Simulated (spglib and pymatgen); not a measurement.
This cell was written in a non-standard basis with a shifted origin.

```
CELL_PARAMETERS angstrom
      9.75006     4.87503     4.87503
      9.75006     0.00000     0.00000
      4.87503     4.87503     0.00000
ATOMIC_POSITIONS crystal
  Ba 0.58237 0.19197 0.20176
  Sr 0.58237 0.69197 0.20176
  Sr 0.08237 0.94197 0.20176
  Sr 0.08237 0.44197 0.20176
```

Problem. What is the symmetry of this crystal? Give space group, standard cell and sites.

Solution. Cubic, point group m-3m, Pearson symbol cF16; the primitive cell holds 4 atoms. Sites, in one of the equivalent choices of origin:

Space group Fm-3m (No. 225); a = b = c = 9.750 Å, α = β = γ = 90.00°

```json
[
 {"atom": "Ba", "site": "4a", "symmetry": "m-3m", "x": "0.0000", "y": "0.0000", "z": "0.0000"},
 {"atom": "Sr", "site": "8c", "symmetry": "-43m", "x": "0.2500", "y": "0.2500", "z": "0.2500"},
 {"atom": "Sr", "site": "4b", "symmetry": "m-3m", "x": "0.5000", "y": "0.5000", "z": "0.5000"}
]
```

Structure: Materials Project mp-1183324, relaxed with DFT. Analysis: spglib and pymatgen, 0.01 Å.
